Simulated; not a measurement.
# Ti2CO2/Ti2CO2 (MXene bilayer): converging the G0W0 gap

How do accuracy and time trade against each other in G0W0 on Ti2CO2/Ti2CO2 (MXene bilayer)?

Calculated with an electronic-structure code; G0W0 on PBEsol, plane waves, PAW; PAW set soft_1.

**1. Set-up**

The cell holds 10 atoms: 2 C, 4 Ti and 4 O. Its edges and angles: a = 2.983 Å, b = 2.983 Å, c = 46.400 Å, α = 90.0°, β = 90.0°, γ = 120.0°. Regions: layer 1 (Ti2CO2), 5 atoms (1 C, 2 Ti and 2 O); layer 2 (Ti2CO2), 5 atoms (1 C, 2 Ti and 2 O). Vacuum lies along c.

The structure was relaxed with PBEsol-D3(BJ). The runs that relaxed it are not among those shown. The Coulomb interaction is cut off across the vacuum.

**2. 133 empty bands, screening to 30 eV**

Now the one-shot GW correction: screening in the RPA, then the self-energy of the levels asked for. This step takes PAW set soft_1 files.

input.yaml reads:

```yaml
crystal:
  lattice:
    - [2.9826688811, 0.0, 0.0]
    - [-1.4913344405, 2.5830670221, 0.0]
    - [0.0, 0.0, 46.4]
  atoms:
    - { symbol: C, position: [0.0, 0.0, 0.4225925787] }
    - { symbol: Ti, position: [0.3333333333, 0.6666666667, 0.4504337059] }
    - { symbol: Ti, position: [0.6666666667, 0.3333333333, 0.394745721] }
    - { symbol: O, position: [0.6666666667, 0.3333333333, 0.469926986] }
    - { symbol: O, position: [0.3333333333, 0.6666666667, 0.375140669] }
    - { symbol: C, position: [0.3333333333, 0.6666666667, 0.5774074213] }
    - { symbol: Ti, position: [0.6666666667, 0.3333333333, 0.605254279] }
    - { symbol: Ti, position: [0.0, 0.0, 0.5495662941] }
    - { symbol: O, position: [0.0, 0.0, 0.624859331] }
    - { symbol: O, position: [0.6666666667, 0.3333333333, 0.530073014] }
  periodic: [true, true, false]
kpoints:
  mp_grid: { grid: [6, 6, 1] }
hamiltonian:
  xc: pbesol
  pseudopotentials: { kind: paw, paw: { folder: soft_1 }, xc_functional: pbe }
scf:
  occupations: { method: fixed }
gw:
  n_empty_bands: 133
  ecut_chi: 30
  qp_bands: [v3, c3]
  qp_kpoints: band_edges
  screening: { model: contour_deformation }
```

Run with:

```sh
$ dft run input.yaml --threads 4 --pin off --max-ram 17510MiB --backend cpu --events-out ev --progress --plain --runs-dir out
```

Numbers of over 12 decimals in the logs are rounded to 6 here.

The log of the run:

```text
Engine: dft, aarch64-unknown-linux-gnu
Pseudopotentials: kind: paw
Pseudopotential: C, paw, valence charge 4, recommended cutoff 420 eV (normal), soft_1/C.paw
Pseudopotential: Ti, paw, valence charge 12, recommended cutoff 420 eV (normal), soft_1/Ti.paw
Pseudopotential: O, paw, valence charge 6, recommended cutoff 420 eV (normal), soft_1/O.paw
Functional definition: PBEsol
  exchange = pbesol_x
  correlation = pbesol_c
Crystal: 10 atoms, lattice volume = 357.486 Å³
Basis set: ecut = 420 eV, 6815 PW (Γ)
Bands: 50, of which v1, the nominal top of the filled ones, is band 40 counted from 1 (39 counted from 0)
Symmetry: 12 space group operations
Space group: P-3m1 (ITA 164), of the structure as read, at distance tolerance 7.1e-5 Å
k-points: 7 of 36
Non-local potential: C, projectors of the file, l = 0: 2, l = 1: 2, l = 2: 1
Non-local potential: Ti, projectors of the file, l = 0: 3, l = 1: 2, l = 2: 3, l = 3: 1
Non-local potential: O, projectors of the file, l = 0: 2, l = 1: 2, l = 2: 1
PAW form: soft (Blöchl's): semilocal exchange-correlation on the pseudo side does not see the compensation charge
PAW frozen core: C, regenerated for the run's functional, and the local potential with it (the file was generated under x = pbe(κ = 0.804, μ = 0.219515), c = pbe(β = 0.066725))
PAW frozen core: Ti, regenerated for the run's functional, and the local potential with it (the file was generated under x = pbe(κ = 0.804, μ = 0.219515), c = pbe(β = 0.066725))
PAW frozen core: O, regenerated for the run's functional, and the local potential with it (the file was generated under x = pbe(κ = 0.804, μ = 0.219515), c = pbe(β = 0.066725))
PAW one-centre angular grid: C, 110 points (default); XC on 64 Gauss nodes
PAW one-centre angular grid: Ti, 590 points (default); XC on 64 Gauss nodes
PAW one-centre angular grid: O, 110 points (default); XC on 64 Gauss nodes
Initial density: superposition of atomic densities (neutral atoms: chi_scale 0, normalization atom)
Initial wavefunctions: pseudopotential atomic-orbital guess
Functional: x = pbesol(κ = 0.804, μ = 0.123457), c = pbesol(β = 0.046)
SCF iter   1: F=—  HF=-12656.626171 eV  |F-HF|=—  |Δ(HF+E_count)|=         —  Δρ=1.15e-1  dr2=5.62e1  ethr=3.10e-3  ⟨swp⟩=6.1  Hψ=1785  notcnv=0  defer=54
preconditioner: auto → Resta (q_TF=auto, 2.126 Å⁻¹)  ε∞=2.5  [insulator: Δε(μ)=2.686 eV  Ē_g=11.241 eV  n_scr=30 (ndim 8)  ℏωp=13.6 eV  f_vac=0.681  ε∞_Penn≈2.5  vacuum switching on, ρ_ref=9.2e-3 e/Å³]
SCF iter   2: F=—  HF=-12648.667553 eV  |F-HF|=—  |Δ(HF+E_count)|=    7.96e0  Δρ=1.04e-1  dr2=4.04e1  ethr=3.10e-3  ⟨swp⟩=5.7  Hψ=1169  notcnv=0  defer=52
SCF iter   3: F=—  HF=-12643.869754 eV  |F-HF|=—  |Δ(HF+E_count)|=    4.80e0  Δρ=2.86e-2  dr2=3.34e0  ethr=3.10e-3  ⟨swp⟩=4.4  Hψ=970  notcnv=0  defer=53
SCF iter   4: F=—  HF=-12643.232116 eV  |F-HF|=—  |Δ(HF+E_count)|=   6.38e-1  Δρ=1.08e-2  dr2=3.53e-1  ethr=3.10e-3  ⟨swp⟩=3.1  Hψ=652  notcnv=0  defer=53
SCF iter   5: F=—  HF=-12643.248181 eV  |F-HF|=—  |Δ(HF+E_count)|=   1.61e-2  Δρ=8.64e-3  dr2=3.92e-1  ethr=4.41e-4  ⟨swp⟩=3.6  Hψ=806  notcnv=0  defer=52
SCF iter   6: F=—  HF=-12643.215733 eV  |F-HF|=—  |Δ(HF+E_count)|=   3.24e-2  Δρ=5.28e-3  dr2=2.10e-1  ethr=4.41e-4  ⟨swp⟩=3.3  Hψ=502  notcnv=0  defer=54
SCF iter   7: F=—  HF=-12643.196884 eV  |F-HF|=—  |Δ(HF+E_count)|=   1.88e-2  Δρ=3.01e-3  dr2=3.20e-2  ethr=2.62e-4  ⟨swp⟩=3.1  Hψ=462  notcnv=0  defer=54
SCF iter   8: F=—  HF=-12643.202210 eV  |F-HF|=—  |Δ(HF+E_count)|=   5.33e-3  Δρ=2.51e-3  dr2=2.73e-2  ethr=4.00e-5  ⟨swp⟩=3.4  Hψ=752  notcnv=0  defer=54
SCF iter   9: F=—  HF=-12643.200019 eV  |F-HF|=—  |Δ(HF+E_count)|=   2.19e-3  Δρ=1.95e-3  dr2=1.61e-2  ethr=3.42e-5  ⟨swp⟩=2.4  Hψ=446  notcnv=0  defer=54
SCF iter  10: F=—  HF=-12643.198034 eV  |F-HF|=—  |Δ(HF+E_count)|=   1.98e-3  Δρ=1.13e-3  dr2=5.05e-3  ethr=2.01e-5  ⟨swp⟩=3.0  Hψ=461  notcnv=0  defer=54
SCF iter  11: F=—  HF=-12643.197479 eV  |F-HF|=—  |Δ(HF+E_count)|=   5.55e-4  Δρ=1.55e-4  dr2=5.95e-5  ethr=6.31e-6  ⟨swp⟩=2.9  Hψ=680  notcnv=0  defer=55
SCF iter  12: F=—  HF=-12643.197448 eV  |F-HF|=—  |Δ(HF+E_count)|=   3.15e-5  Δρ=7.64e-5  dr2=2.97e-5  ethr=7.44e-8  ⟨swp⟩=3.9  Hψ=870  notcnv=0  defer=56
SCF iter  13: F=—  HF=-12643.197443 eV  |F-HF|=—  |Δ(HF+E_count)|=   4.95e-6  Δρ=2.54e-5  dr2=2.32e-6  ethr=3.71e-8  ⟨swp⟩=2.6  Hψ=528  notcnv=0  defer=54
SCF iter  14: F=—  HF=-12643.197442 eV  |F-HF|=—  |Δ(HF+E_count)|=   2.28e-7  Δρ=5.86e-6  dr2=1.14e-7  ethr=2.90e-9  ⟨swp⟩=3.1  Hψ=704  notcnv=0  defer=54
SCF iter  15: F=-12643.197442 eV  HF=-12643.197442 eV  |F-HF|=6.67e-9  |Δ(HF+E_count)|=   9.65e-9  Δρ=1.35e-6  dr2=1.12e-8  ethr=1.25e-10  ⟨swp⟩=18.1  Hψ=1712  notcnv=0
SCF 1 converged in 15 iterations: F = -12643.197442 eV  dr2 = 1.12e-8
  greatest PAW one-centre occupation: 0.998 electrons in one spin orbital (limit 2), on the Ti atom at site 6 (counted from 0), in its partial waves of l = 0
NSCF: frozen V_eff on 7 k-points
G₀W₀ screening: q 1/7
[... further progress lines ...]
SCF converged after 15 iterations
Free energy (F): -12643.197442 eV
Harris-Foulkes:  -12643.197442 eV  (|F-HF|=6.67e-9)
Internal energy: -12643.197442 eV  (E = F + TS)
E sigma→0 (E₀):  -12643.197442 eV
Fermi energy:    -5.798390 eV
--- Per-component energies (eV) ---
  E_band       = -2070.642052
  E_kinetic    = 1968.065831
  E_local      = -536228.730055  (includes V_loc(G=0)·N_el)
  E_nonlocal   = 496.909205
  E_hartree    = 266815.153988
  E_xc         = -842.843056
  E_vxc        = -1065.913456  (∫ρ·V_xc dr)
  E_paw        = -4881.651411  (= ΣΔE_a)
  E_vpaw       = -871.304299  (= ΣTr[D̂ρ^β])
  E_aug_tail   = 0.002869  (compensation charges beyond the density's cutoff)
  E_ewald      = 260029.154295
  E_core_change = 0.740891  (= ΣΔE_core)
  E_smearing   = -0.000000  (= −TS)
  E_closure    = -0.000000  (closes the sum)
  Σ components = -12643.197442   (vs F -12643.197442, Δ=0.00e0)
--- Band table (eV; the first three rows and the last of 7) ---
  k-point 0: bands = [... 36 lower, -5.8177, -5.8177, -5.7984, -5.7984, -5.1824, -5.1824, -5.1814, -5.1814, ... 6 higher]
  k-point 1: bands = [... 36 lower, -6.9377, -6.9091, -6.8983, -6.7730, -5.1711, -5.1247, -4.4556, -4.4472, ... 6 higher]
  k-point 2: bands = [... 36 lower, -7.7180, -7.6836, -7.4335, -7.4258, -5.4340, -5.3812, -4.0599, -4.0551, ... 6 higher]
  k-point 6: bands = [... 36 lower, -8.9679, -8.7805, -8.7805, -8.5419, -4.6282, -4.6282, -4.1897, -4.1897, ... 6 higher]
--- G₀W₀: contour deformation, 8 samples at zero and on the imaginary axis and 2 off it, 36 q-points, 133 empty bands' worth ---
  eigenvalues of the whole cell's RPA ε∞ on this k-mesh (on a slab, of 1 + 4πα/V) = 1.2309, 19.0670, 19.0670; static W/v taken at q = 0 is 0.184585
  gw.qp_kpoints: band_edges: 5 of 7 stored k-points solved, in 1 pass; an edge of the gap read off the rows below is read off those points alone
    valence top: of the k-points left out ik 4 came nearest to being solved in a further pass, in band 39 (counted from 1, as in the quasiparticle table): it holds the edge there only if its correction is more favourable than any solved in that band by at least 1.498 eV; those differ by 0.600 eV
    conduction bottom: of the k-points left out ik 4 came nearest to being solved in a further pass, in band 42 (counted from 1, as in the quasiparticle table): it holds the edge there only if its correction is more favourable than any solved in that band by at least 0.491 eV; those differ by 0.408 eV
  `?` marks the rows in doubt; gw_qp.tsv's column doubts and the gw_qp event give each row's grounds
    ik  band        ε_KS         Σx   Σc(E_QP)       V_xc       Z   E_QP_lin       E_QP  E_QP is
     0    38     -5.8177   -19.5664     1.8978   -18.4384  0.6697    -5.0866    -5.0479  root
     0    39     -5.7984   -19.5938     1.8990   -18.4666  0.6710    -5.0647    -5.0265  root
     0    40     -5.7984   -19.5938     1.8990   -18.4666  0.6710    -5.0647    -5.0265  root
     0    41     -5.1824   -13.8313    -5.5489   -21.2365  0.6461    -3.4139    -3.3262  root
     0    42     -5.1824   -13.8313    -5.5489   -21.2365  0.6461    -3.4139    -3.3262  root
     0    43     -5.1814   -13.8301    -5.5526   -21.2385  0.6462    -3.4126    -3.3256  root
     1    38     -6.9091   -18.8178     1.4190   -18.3637  0.6591    -6.0013    -5.9442  root
     1    39     -6.8983   -18.8342     1.4118   -18.3898  0.6596    -5.9878    -5.9309  root
     1    40     -6.7730   -21.1211     2.8869   -18.7473  0.6664    -6.2792    -6.2600  root
     1    41     -5.1711   -13.8727    -5.1203   -20.6531  0.6490    -3.6199    -3.5110  root ?
     1    42     -5.1247   -14.0625    -5.0473   -20.7583  0.6452    -3.5920    -3.4762  root ?
     1    43     -4.4556   -13.8472    -6.2267   -21.9046  0.6305    -2.6772    -2.6248  root
     2    38     -7.6836   -20.7879     2.9657   -18.4139  0.6526    -7.1191    -7.0918  root
     2    39     -7.4335   -19.1676     2.1748   -17.8010  0.6560    -6.6704    -6.6252  root
     2    40     -7.4258   -19.1903     2.1758   -17.8216  0.6567    -6.6632    -6.6187  root
     2    41     -5.4340   -14.1859    -4.4430   -20.1419  0.6544    -4.0757    -3.9210  root ?
     2    42     -5.3812   -14.3302    -4.4074   -20.2410  0.6507    -4.0376    -3.8776  root ?
     2    43     -4.0599   -13.8337    -6.7954   -22.5530  0.6226    -2.1605    -2.1360  root ?
     3    38     -7.7120   -20.9092     3.3203   -18.0331  0.6566    -7.2843    -7.2678  root
     3    39     -7.3695   -19.6010     2.5771   -17.6922  0.6592    -6.7339    -6.7012  root
     3    40     -7.3588   -19.6396     2.5847   -17.7199  0.6600    -6.7259    -6.6938  root
     3    41     -5.6023   -14.2016    -4.1628   -19.9242  0.6573    -4.3010    -4.0426  root ?
     3    42     -5.5320   -14.4242    -4.1827   -20.0553  0.6527    -4.2562    -4.0835  root ?
     3    43     -4.2214   -13.5104    -6.4700   -21.7491  0.6308    -2.4941    -2.4526  root
     6    38     -8.7805   -22.5756     4.0026   -18.9405  0.6282    -8.4256    -8.4131  root
     6    39     -8.7805   -22.5756     4.0026   -18.9405  0.6282    -8.4256    -8.4131  root
     6    40     -8.5419   -23.2666     4.0385   -19.6038  0.6430    -8.1780    -8.1662  root
     6    41     -4.6282   -13.8845    -6.1160   -21.7976  0.6342    -2.8851    -2.8310  root
     6    42     -4.6282   -13.8845    -6.1160   -21.7976  0.6342    -2.8851    -2.8310  root
     6    43     -4.1897   -13.2206    -6.7830   -21.8746  0.6278    -2.3525    -2.3187  root
```

Run time: 60 s. Hardware: 4 threads of Arm Neoverse V1, shared host; peak memory 1.2 GiB; 3.9 min of CPU time.

The column dr2 measures how far the density is from self-consistency, as an energy; F and HF (Harris–Foulkes) agree once it is small.

This step gave:

```yaml
bands_summed: 173
plane_waves_in_the_screening_matrix: 167
q_points_in_the_mesh: 36
g0w0_gap_on_the_mesh: 0.9430 eV
k_of_the_valence_top: 0, 0, 0
k_of_the_conduction_bottom: 0, -0.5, 0
starting_gap_on_the_mesh: 0.1961 eV
z_at_the_valence_top: 0.6710
z_at_the_conduction_bottom: 0.6527
least_direct_g0w0_gap_on_the_computed_points: 1.700 eV
```

The gap on the mesh goes from 0.20 eV to 0.94 eV, a correction of +0.75 eV, though a band edge has moved to another state. The program marks an edge row as in doubt.

**3. 331 empty bands, screening to 55 eV**

Bands and screening cutoff are moved together, since each hides the error of the other.

Edit input.yaml of step 2 so:

```diff
@@ -24,5 +24,6 @@
   occupations: { method: fixed }
+  convergence: { dr2_threshold: 1.0e-10 }
 gw:
-  n_empty_bands: 133
-  ecut_chi: 30
+  n_empty_bands: 331
+  ecut_chi: 55.0
   qp_bands: [v3, c3]
```

The log of the run:

```text
[...]
Crystal: 10 atoms, lattice volume = 357.486 Å³
Basis set: ecut = 420 eV, 6815 PW (Γ)
Bands: 50, of which v1, the nominal top of the filled ones, is band 40 counted from 1 (39 counted from 0)
[... 1 set-up line left out ...]
[...]
k-points: 7 of 36
[...]
SCF iter   1: F=—  HF=-12656.626171 eV  |F-HF|=—  |Δ(HF+E_count)|=         —  Δρ=1.15e-1  dr2=5.62e1  ethr=3.10e-3  ⟨swp⟩=6.1  Hψ=1785  notcnv=0  defer=54
[...]
SCF iter  18: F=-12643.197442 eV  HF=-12643.197442 eV  |F-HF|=8.17e-10  |Δ(HF+E_count)|=  1.82e-11  Δρ=9.74e-8  dr2=4.10e-11  ethr=1.00e-12  ⟨swp⟩=16.9  Hψ=2101  notcnv=0
SCF 1 converged in 18 iterations: F = -12643.197442 eV  dr2 = 4.10e-11
[...]
NSCF: frozen V_eff on 7 k-points
G₀W₀ screening: q 1/7
[... further progress lines ...]
SCF converged after 18 iterations
Free energy (F): -12643.197442 eV
[...]
Internal energy: -12643.197442 eV  (E = F + TS)
E sigma→0 (E₀):  -12643.197442 eV
Fermi energy:    -5.798346 eV
[...]
--- Band table (eV; the first three rows and the last of 7) ---
  k-point 0: bands = [... 36 lower, -5.8177, -5.8177, -5.7983, -5.7983, -5.1824, -5.1824, -5.1814, -5.1814, ... 6 higher]
  k-point 1: bands = [... 36 lower, -6.9377, -6.9091, -6.8983, -6.7730, -5.1710, -5.1246, -4.4555, -4.4472, ... 6 higher]
  k-point 2: bands = [... 36 lower, -7.7180, -7.6835, -7.4334, -7.4258, -5.4339, -5.3811, -4.0599, -4.0551, ... 6 higher]
  k-point 6: bands = [... 36 lower, -8.9678, -8.7805, -8.7805, -8.5419, -4.6281, -4.6281, -4.1897, -4.1897, ... 6 higher]
[...]
0    42     -5.1824   -13.8314    -5.9641   -21.2365  0.6378    -3.8884    -3.7413  root ?
     0    43     -5.1814   -13.8301    -5.9677   -21.2385  0.6378    -3.8875    -3.7407  root ?
     1    38     -6.9091   -18.8178     1.0716   -18.3637  0.6505    -6.3190    -6.2916  root
     1    39     -6.8983   -18.8342     1.0645   -18.3898  0.6513    -6.3055    -6.2782  root
     1    40     -6.7730   -21.1211     2.7363   -18.7473  0.6560    -6.4209    -6.4105  root
     1    41     -5.1710   -13.8727    -5.4401   -20.6531  0.6405    -4.0107    -3.8308  root ?
     1    42     -5.1246   -14.0625    -5.3598   -20.7583  0.6365    -3.9735    -3.7886  root ?
     1    43     -4.4555   -13.8472    -6.6147   -21.9046  0.6221    -3.1443    -3.0128  root ?
     2    38     -7.6835   -20.7879     2.7570   -18.4139  0.6436    -7.3131    -7.3005  root
     2    39     -7.4334   -19.1676     1.8522   -17.8010  0.6477    -6.9668    -6.9478  root
[...]
2    41     -5.4339   -14.1859    -4.6917   -20.1419  0.6459    -4.3931    -4.1697  root ?
     2    42     -5.3811   -14.3302    -4.6526   -20.2410  0.6421    -4.3464    -4.1229  root ?
[...]
3    40     -7.3587   -19.6396     2.3124   -17.7199  0.6514    -6.9788    -6.9661  root
[...]
3    43     -4.2214   -13.5104    -6.8285   -21.7491  0.6209    -2.9378    -2.8111  root ?
     6    38     -8.7805   -22.5756     3.9103   -18.9405  0.6192    -8.5127    -8.5053  root
     6    39     -8.7805   -22.5756     3.9103   -18.9405  0.6192    -8.5127    -8.5053  root
     6    40     -8.5419   -23.2666     3.9674   -19.6038  0.6327    -8.2455    -8.2372  root
     6    41     -4.6281   -13.8845    -6.4665   -21.7976  0.6255    -3.3092    -3.1815  root ?
     6    42     -4.6281   -13.8845    -6.4665   -21.7976  0.6255    -3.3092    -3.1815  root ?
     6    43     -4.1897   -13.2206    -7.1980   -21.8746  0.6190    -2.8537    -2.7337  root ?
```

The job ended after 2.8 min (4 threads; peak memory 2.4 GiB).

Numbers from this step:

* bands summed: 371
* plane waves in the screening matrix: 315
* q-points in the mesh: 36
* G0W0 gap on the mesh: 0.9837 eV
* k of the valence top: 0, 0, 0
* k of the conduction bottom: 0, -0.5, 0
* starting gap on the mesh: 0.1960 eV
* Z at the valence top: 0.6607
* Z at the conduction bottom: 0.6440
* least direct G0W0 gap on the computed points: 1.543 eV

Against the run with 6×6×1 mesh, 133 empty bands, screening to 30 eV, PAW set soft_1 files, the gap moves by +0.04 eV.

**4. Convergence and cost**

Times are wall times on 4 threads of Arm Neoverse V1, shared host, good to a factor of about two.

```csv
mesh,files,frequency,bands summed,cutoff (eV),start (eV),G0W0 (eV),time,host memory (GiB)
6×6×1,PAW set soft_1,contour deformation,173,30,0.196,0.943,60 s,1.2
6×6×1,PAW set soft_1,contour deformation,371,55,0.196,0.984,2.8 min,2.4
```

How the two edges are built up, in eV (the quasiparticle level is the starting level plus Σx plus Σc less Vxc):

```
      run               edge  start      Σx     Σc     Vxc     Z     QP
173 bands        valence top  -5.80  -19.59   1.90  -18.47  0.67  -5.03
173 bands  conduction bottom  -5.53  -14.42  -4.18  -20.06  0.65  -4.08
371 bands        valence top  -5.80  -19.59   1.64  -18.47  0.66  -5.28
371 bands  conduction bottom  -5.53  -14.42  -4.40  -20.06  0.64  -4.30
```

 Where G0W0 reorders the edges (173 bands and 371 bands), the two states listed lie further apart at the start than the starting gap.

**5. Results**

```yaml
173_bands_30_ev: 0.943 eV
371_bands_55_ev: 0.984 eV
mesh_and_start: 6×6×1, PBEsol
```

From 173 to 371 bands the gap moves by +0.04 eV while the time grows 2.8-fold. Σc changes by −0.26 eV at the valence top and −0.22 eV at the conduction bottom, so the levels themselves move more than the gap between them. The states at the edges change along the series or lie close to crossing, so no limit is drawn from it. The mesh in the plane is coarse for a sheet; gap and any exciton binding can still move on denser ones. The program marks a band-edge row as in doubt, so the gap is less sure than its digits.

[Paths, hosts, dates, memory and timing lines, banners, echoed tables and standing remarks are left out of the program output.]

[Logs are printed without paths, hosts, clocks, repeated set-up lines and the standing remarks that a program may print on its own settings, such as how far it seeks lower states.]

[Runs of the session that timed out or met a known fault of the program may be left out.]

[Cells called generated may have been cut or substituted from an entry of the Crystallography Open Database or the Materials Project.]

[Hosts, paths, dates, database ids (printed as entryN), source tags and the programs' standing remarks are cut or masked in the printed files.]
